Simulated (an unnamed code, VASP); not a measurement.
# Cross-check of Sn2Ge between VASP and the unnamed code, part 2 of 2

Wanted: the spread between two codes on one cell, functional and k mesh. The cell is generated by rule, not measured, and may not be a known phase. The cell is taken from a series of runs on this material, whose earlier steps may have relaxed, scaled, displaced or heated it; both programs get it as it stands.

VASP 6.6.1 and the unnamed code.

So far. Step 2 (unnamed code: single point, LDA, pair 1): The run ends at a pressure of 0.03 GPa, with forces up to 0.45 eV/Å. Step 3 (VASP: single point, LDA, pair 1): The run ends at a pressure of -0.02 GPa, with forces up to 0.45 eV/Å.

### Step 5. VASP: single point, LDA, pair 2

Level of this step: LDA; plane waves and PAW (Ge_d, Sn_d); invented cell (VASP).

A single point takes one fixed geometry, so differences don't come from the geometry; what else differs is listed under the comparison.

The input, INCAR:

```
SYSTEM = Sn2Ge
PREC = Accurate
ENCUT = 500
EDIFF = 1E-06
NELM = 120
ISMEAR = 1
SIGMA = 0.2
LREAL = .FALSE.
ALGO = Normal
GGA = PW92
NBANDS = 104
LORBIT = 11
LWAVE = .FALSE.
LCHARG = .FALSE.
ISIF = 2
LASPH = .TRUE.
GGA_COMPAT = .FALSE.
KPAR = 2
```

The input, POSCAR:

```
Sn2Ge
1.0
    5.8755194800      0.0000000000      0.0000000000
    0.0000000000      5.8755194800      0.0000000000
    0.0000000000      0.0000000000     11.7510389600
Ge Sn
4 8
Direct
    0.0000000000      0.0000000000      0.5000000000
    0.0000000000      0.0000000000      0.0000000000
    0.5000000000      0.5000000000      0.2500000000
    0.5000000000      0.5000000000      0.7500000000
    0.2575404657      0.2424595343      0.1250000000
    0.2424595343      0.2575404657      0.6250000000
    0.7424595343      0.7575404657      0.1250000000
    0.7575404657      0.7424595343      0.6250000000
    0.7764765511      0.2764765511      0.3750000000
    0.7235234489      0.2235234489      0.8750000000
    0.2235234489      0.7235234489      0.3750000000
    0.2764765511      0.7764765511      0.8750000000
```

The input, KPOINTS:

```
Automatic mesh
0
Gamma
6 6 4
0 0 0
```

PAW data sets: Ge_d and Sn_d (LDA family, release 64).

Command:

```
$ mpirun -np 2 vasp_std
```

Numbers of over 12 decimals in the logs are rounded to 6 here.

The program printed:

```text
[banner, memory and clock lines left out]
running    2 mpi-ranks, on    1 nodes
[...]
[... a notice as in an earlier step ...]

 LDA part: xc-table for (Slater(with rela. corr.)+PW92), standard interpolation
 POSCAR, INCAR and KPOINTS ok, starting setup
[...]
entering main loop
       N       E                     dE             d eps       ncg     rms          rms(c)
DAV:   1     0.216009779850E+04    0.21601E+04   -0.76790E+04  9768   0.291E+03
DAV:   2     0.465440680281E+03   -0.16947E+04   -0.16334E+04  8112   0.917E+02
DAV:   3     0.471437248649E+01   -0.46073E+03   -0.44679E+03  8352   0.283E+02
DAV:   4    -0.461689685054E+02   -0.50883E+02   -0.49363E+02  9256   0.101E+02
[...]
DAV:  13    -0.474051263287E+02   -0.41141E-05   -0.68152E-05  9616   0.727E-02    0.480E-03
DAV:  14    -0.474051299502E+02   -0.36215E-05   -0.41698E-05  8696   0.342E-02    0.279E-03
DAV:  15    -0.474051296681E+02    0.28209E-06   -0.26459E-06  5880   0.230E-02
   1 F= -.47405130E+02 E0= -.47406012E+02  d E =0.264798E-02
```

OUTCAR, selected parts (step 5):

```text
  Total       -0.3069120     -0.3069120     -0.0641296      0.3794388      0.0000000      0.0000000
  in kB       -1.2121481     -1.2121481     -0.2532798      1.4985922      0.0000000      0.0000000
  external PRESSURE =      -0.8925253 kB  Pullay stress =       0.0000000 kB

 POSITION                                       TOTAL-FORCE (eV/Angst)
 -----------------------------------------------------------------------------------
      0.00000      0.00000      5.87552        -0.000000      0.000000     -0.042511
      0.00000      0.00000      0.00000        -0.000000      0.000000     -0.042511
      2.93776      2.93776      2.93776        -0.000000      0.000000      0.040778
      2.93776      2.93776      8.81328        -0.000000      0.000000      0.040778
      1.51318      1.42458      1.46888         0.163456     -0.155899     -0.009855
      1.42458      1.51318      7.34440        -0.155899      0.163456     -0.009855
      4.36234      4.45094      1.46888        -0.163456      0.155899     -0.009855
      4.45094      4.36234      7.34440         0.155899     -0.163456     -0.009855
      4.56220      1.62444      4.40664         0.473444      0.482924      0.010722
      4.25108      1.31332     10.28216        -0.482924     -0.473444      0.010722
      1.31332      4.25108      4.40664        -0.473444     -0.482924      0.010722
      1.62444      4.56220     10.28216         0.482924      0.473444      0.010722
 -----------------------------------------------------------------------------------
    total drift:                                0.000000      0.000000      0.000015

  FREE ENERGIE OF THE ION-ELECTRON SYSTEM (eV)
  ---------------------------------------------------
  free  energy   TOTEN  =       -47.4051296681 eV

  energy  without entropy=      -47.4077776491  energy(sigma->0) =      -47.40601233

[... 2 parts as in an earlier step ...]

[... 1 further part left out ...]
[key lines of the parts left out:]
E-fermi :   4.1745
```

The run ends at a pressure of -0.09 GPa, with forces up to 0.68 eV/Å.

### Step 6. The unnamed code: single point, LDA, pair 2

The same cell, functional (in two slightly different forms), mesh and smearing now go to the unnamed code, which takes its cutoff from its data sets.

The cell is taken from a series of runs on this material, whose earlier steps may have relaxed, scaled, displaced or heated it; both programs get it as it stands.

The input, input.yaml:

```yaml
crystal:
  lattice:
    - [5.87551948, 0.0, 0.0]
    - [0.0, 5.87551948, 0.0]
    - [0.0, 0.0, 11.75103896]
  atoms:
    - { symbol: Ge, position: [0.0, 0.0, 0.5] }
    - { symbol: Ge, position: [0.0, 0.0, 0.0] }
    - { symbol: Ge, position: [0.5, 0.5, 0.25] }
    - { symbol: Ge, position: [0.5, 0.5, 0.75] }
    - { symbol: Sn, position: [0.2575404657, 0.2424595343, 0.125] }
    - { symbol: Sn, position: [0.2424595343, 0.2575404657, 0.625] }
    - { symbol: Sn, position: [0.7424595343, 0.7575404657, 0.125] }
    - { symbol: Sn, position: [0.7575404657, 0.7424595343, 0.625] }
    - { symbol: Sn, position: [0.7764765511, 0.2764765511, 0.375] }
    - { symbol: Sn, position: [0.7235234489, 0.2235234489, 0.875] }
    - { symbol: Sn, position: [0.2235234489, 0.7235234489, 0.375] }
    - { symbol: Sn, position: [0.2764765511, 0.7764765511, 0.875] }
kpoints:
  mp_grid: { grid: [6, 6, 4] }
hamiltonian:
  xc: lda
scf:
  occupations: { method: methfessel_paxton, width: 0.2 }
output:
  forces: true
  stress: true
  eigenvalues: true
```

Command:

```
$ dft run input.yaml --threads 8 --pin off --max-ram 14336MiB --backend cpu --events-out ev --progress --plain --runs-dir out
```

The program printed:

```text
[...]
Crystal: 12 atoms, lattice volume = 405.666 Å³
Basis set: ecut = 420 eV, 7891 PW (Γ)
Bands: 101, of which v1, the nominal top of the filled ones, is band 84 counted from 1 (83 counted from 0)
Symmetry: 4 space group operations
[...]
k-points: 39 of 144 (time reversal used)
[...]
k-point 0: bands = [... 80 lower, 5.4405, 6.1836, 6.2070, 6.7347, 6.7815, 6.8201, 7.0032, 7.0476, ... 13 higher]
  k-point 1: bands = [... 80 lower, 5.5330, 5.9258, 5.9321, 6.6383, 6.6724, 6.9341, 7.1134, 7.1352, ... 13 higher]
  k-point 2: bands = [... 80 lower, 5.1836, 5.1836, 6.5196, 6.5196, 6.5875, 6.5875, 7.0148, 7.0148, ... 13 higher]
  k-point 38: bands = [... 80 lower, 5.7404, 5.7404, 6.5797, 6.5797, 7.3742, 7.3742, 7.8515, 7.8515, ... 13 higher]
[key lines of the parts left out:]
SCF converged after 8 iterations
Free energy (F): -63889.921859 eV
Fermi energy:    6.400930 eV
P = ⅓ Tr σ = -0.0375 GPa (-0.375 kbar)
```

It took 22 s on 8 threads of Arm Neoverse V2, shared host; peak memory 2.3 GiB.

The run ends at a pressure of -0.04 GPa, with forces up to 0.67 eV/Å.

### Step 7. Side by side

The two programs side by side:

| quantity | unnamed code | VASP | difference |
| --- | --- | --- | --- |
| pressure (GPa) | -0.04 | -0.09 | +0.05 |

Forces on 7 of the 12 atoms, those with the largest forces and the largest differences (eV/Å; atoms numbered as in POSCAR):

| atom | unnamed code x, y, z | VASP x, y, z |
| --- | --- | --- |
| Sn6 | -0.157, 0.164, -0.009 | -0.156, 0.163, -0.010 |
| Sn7 | -0.164, 0.157, -0.009 | -0.163, 0.156, -0.010 |
| Sn8 | 0.157, -0.164, -0.009 | 0.156, -0.163, -0.010 |
| Sn9 | 0.472, 0.482, 0.010 | 0.473, 0.483, 0.011 |
| Sn10 | -0.482, -0.472, 0.010 | -0.483, -0.473, 0.011 |
| Sn11 | -0.472, -0.482, 0.010 | -0.473, -0.483, 0.011 |
| Sn12 | 0.482, 0.472, 0.010 | 0.483, 0.473, 0.011 |

The forces differ by 0.7 meV/Å r.m.s., which is 0.3 % of the r.m.s. force of 0.238 eV/Å (both taken over all components).

### Step 8. VASP: single point, LDA, pair 3

With cell and atoms fixed, the geometry can't cause a difference; cores, projectors, grids and the points listed under the comparison can.

INCAR is that of step 5.

The input, POSCAR:

```
Sn2Ge
1.0
    5.8755194800      0.0000000000      0.0000000000
    0.0000000000      5.8755194800      0.0000000000
    0.0000000000      0.0000000000     11.7510389600
Ge Sn
4 8
Direct
    0.0000000000      0.0000000000      0.5000000000
    0.0000000000      0.0000000000      0.0000000000
    0.5000000000      0.5000000000      0.2500000000
    0.5000000000      0.5000000000      0.7500000000
    0.2609679500      0.2390320500      0.1250000000
    0.2390320500      0.2609679500      0.6250000000
    0.7390320500      0.7609679500      0.1250000000
    0.7609679500      0.7390320500      0.6250000000
    0.7885113471      0.2885113471      0.3750000000
    0.7114886529      0.2114886529      0.8750000000
    0.2114886529      0.7114886529      0.3750000000
    0.2885113471      0.7885113471      0.8750000000
```

KPOINTS is that of step 5.

Command:

```
$ mpirun -np 2 vasp_std
```

The program printed:

```text
[... set-up lines as in an earlier step ...]
 entering main loop
       N       E                     dE             d eps       ncg     rms          rms(c)
DAV:   1     0.215755946775E+04    0.21576E+04   -0.76851E+04  9784   0.291E+03
DAV:   2     0.464761527838E+03   -0.16928E+04   -0.16313E+04  8112   0.916E+02
DAV:   3     0.475092359887E+01   -0.46001E+03   -0.44619E+03  8288   0.283E+02
DAV:   4    -0.464717300316E+02   -0.51223E+02   -0.49595E+02  9184   0.101E+02
[...]
DAV:  13    -0.477539632569E+02   -0.65239E-05   -0.96276E-05 10424   0.743E-02    0.504E-03
DAV:  14    -0.477539654540E+02   -0.21971E-05   -0.24144E-05  8176   0.362E-02    0.296E-03
DAV:  15    -0.477539653889E+02    0.65058E-07   -0.48198E-06  5856   0.287E-02
   1 F= -.47753965E+02 E0= -.47755319E+02  d E =0.406091E-02
```

OUTCAR, selected parts (step 8):

```text
  Total       -0.8132398     -0.8132398     -0.1145557      0.8093017      0.0000000      0.0000000
  in kB       -3.2118880     -3.2118880     -0.4524373      3.1963347      0.0000000      0.0000000
  external PRESSURE =      -2.2920711 kB  Pullay stress =       0.0000000 kB

 POSITION                                       TOTAL-FORCE (eV/Angst)
 -----------------------------------------------------------------------------------
      0.00000      0.00000      5.87552         0.000000      0.000000     -0.094631
      0.00000      0.00000      0.00000         0.000000      0.000000     -0.094631
      2.93776      2.93776      2.93776         0.000000      0.000000      0.090552
      2.93776      2.93776      8.81328         0.000000      0.000000      0.090552
      1.53332      1.40444      1.46888         0.251602     -0.237397     -0.018905
      1.40444      1.53332      7.34440        -0.237397      0.251602     -0.018905
      4.34220      4.47108      1.46888        -0.251602      0.237397     -0.018905
      4.47108      4.34220      7.34440         0.237397     -0.251602     -0.018905
      4.63291      1.69515      4.40664         0.620788      0.642488      0.020945
      4.18037      1.24261     10.28216        -0.642488     -0.620788      0.020945
      1.24261      4.18037      4.40664        -0.620788     -0.642488      0.020945
      1.69515      4.63291     10.28216         0.642488      0.620788      0.020945
 -----------------------------------------------------------------------------------
    total drift:                               -0.000000     -0.000000      0.000067

  FREE ENERGIE OF THE ION-ELECTRON SYSTEM (eV)
  ---------------------------------------------------
  free  energy   TOTEN  =       -47.7539653889 eV

  energy  without entropy=      -47.7580262944  energy(sigma->0) =      -47.75531902

[... 2 parts as in an earlier step ...]

[... 1 further part left out ...]
[key lines of the parts left out:]
E-fermi :   4.1939
```

The run ends at a pressure of -0.23 GPa, with forces up to 0.89 eV/Å.

### Step 9. The unnamed code: single point, LDA, pair 3

The same cell, functional (in two slightly different forms), mesh and smearing now go to the unnamed code, which takes its cutoff from its data sets.

The cell is taken from a series of runs on this material, whose earlier steps may have relaxed, scaled, displaced or heated it; both programs get it as it stands.

The input, input.yaml:

```yaml
crystal:
  lattice:
    - [5.87551948, 0.0, 0.0]
    - [0.0, 5.87551948, 0.0]
    - [0.0, 0.0, 11.75103896]
  atoms:
    - { symbol: Ge, position: [0.0, 0.0, 0.5] }
    - { symbol: Ge, position: [0.0, 0.0, 0.0] }
    - { symbol: Ge, position: [0.5, 0.5, 0.25] }
    - { symbol: Ge, position: [0.5, 0.5, 0.75] }
    - { symbol: Sn, position: [0.26096795, 0.23903205, 0.125] }
    - { symbol: Sn, position: [0.23903205, 0.26096795, 0.625] }
    - { symbol: Sn, position: [0.73903205, 0.76096795, 0.125] }
    - { symbol: Sn, position: [0.76096795, 0.73903205, 0.625] }
    - { symbol: Sn, position: [0.7885113471, 0.2885113471, 0.375] }
    - { symbol: Sn, position: [0.7114886529, 0.2114886529, 0.875] }
    - { symbol: Sn, position: [0.2114886529, 0.7114886529, 0.375] }
    - { symbol: Sn, position: [0.2885113471, 0.7885113471, 0.875] }
kpoints:
  mp_grid: { grid: [6, 6, 4] }
hamiltonian:
  xc: lda
scf:
  occupations: { method: methfessel_paxton, width: 0.2 }
output:
  forces: true
  stress: true
  eigenvalues: true
```

Command:

```
$ dft run input.yaml --threads 8 --pin off --max-ram 14336MiB --backend cpu --events-out ev --progress --plain --runs-dir out
```

The program printed:

```text
[...]
Crystal: 12 atoms, lattice volume = 405.666 Å³
Basis set: ecut = 420 eV, 7891 PW (Γ)
Bands: 101, of which v1, the nominal top of the filled ones, is band 84 counted from 1 (83 counted from 0)
Symmetry: 4 space group operations
[...]
k-points: 39 of 144 (time reversal used)
[...]
k-point 0: bands = [... 80 lower, 5.4933, 6.1816, 6.2301, 6.6239, 6.7251, 6.8981, 6.9135, 6.9772, ... 13 higher]
  k-point 1: bands = [... 80 lower, 5.5190, 5.9264, 5.9309, 6.5784, 6.6271, 6.8518, 7.1217, 7.2154, ... 13 higher]
  k-point 2: bands = [... 80 lower, 5.2585, 5.2585, 6.4962, 6.4962, 6.5108, 6.5108, 7.1298, 7.1298, ... 13 higher]
  k-point 38: bands = [... 80 lower, 5.7705, 5.7705, 6.5920, 6.5920, 7.3784, 7.3784, 7.7461, 7.7461, ... 13 higher]
[key lines of the parts left out:]
SCF converged after 7 iterations
Free energy (F): -63890.269667 eV
Fermi energy:    6.420082 eV
P = ⅓ Tr σ = -0.1758 GPa (-1.758 kbar)
```

The job ended after 20 s (8 threads of Arm Neoverse V2, shared host; peak memory 2.3 GiB).

The run ends at a pressure of -0.18 GPa, with forces up to 0.89 eV/Å.

### Step 10. Differences

The two programs side by side:

| quantity | unnamed code | VASP | difference |
| --- | --- | --- | --- |
| pressure (GPa) | -0.18 | -0.23 | +0.05 |

Forces on 7 of the 12 atoms, those with the largest forces and the largest differences (eV/Å; atoms numbered as in POSCAR):

| atom | unnamed code x, y, z | VASP x, y, z |
| --- | --- | --- |
| Sn6 | -0.237, 0.251, -0.018 | -0.237, 0.252, -0.019 |
| Sn7 | -0.251, 0.237, -0.018 | -0.252, 0.237, -0.019 |
| Sn8 | 0.237, -0.251, -0.018 | 0.237, -0.252, -0.019 |
| Sn9 | 0.619, 0.640, 0.020 | 0.621, 0.642, 0.021 |
| Sn10 | -0.640, -0.619, 0.020 | -0.642, -0.621, 0.021 |
| Sn11 | -0.619, -0.640, 0.020 | -0.621, -0.642, 0.021 |
| Sn12 | 0.640, 0.619, 0.020 | 0.642, 0.621, 0.021 |

The forces differ by 1.1 meV/Å r.m.s., which is 0.4 % of the r.m.s. force of 0.321 eV/Å (both taken over all components).

### Step 11. Summary of results

| Item | Value |
| --- | --- |
| r.m.s. force difference (single point, LDA, pair 1) | 0.17 meV/Å |
| r.m.s. force difference (single point, LDA, pair 2) | 0.27 % of the r.m.s. force |
| r.m.s. force difference (single point, LDA, pair 3) | 0.36 % of the r.m.s. force |

**Reading.** The r.m.s. force difference is 0.36 % of the r.m.s. force (single point, LDA, pair 3), within the 3 % picked in this series as the mark of a large difference. How closely two codes agree says nothing of how well the functional describes the real material.

[Lines on the potential files, build, host, timing and source positions are cut from VASP's logs without a mark.]

[Logs are printed without paths, hosts, clocks, repeated set-up lines and the standing remarks that a program may print on its own settings, such as how far it seeks lower states.]

[Hosts, paths, dates, database ids (printed as entryN), source tags and the programs' standing remarks are cut or masked in the printed files.]

[VASP runs that did not converge can be left out without a line of their own.]
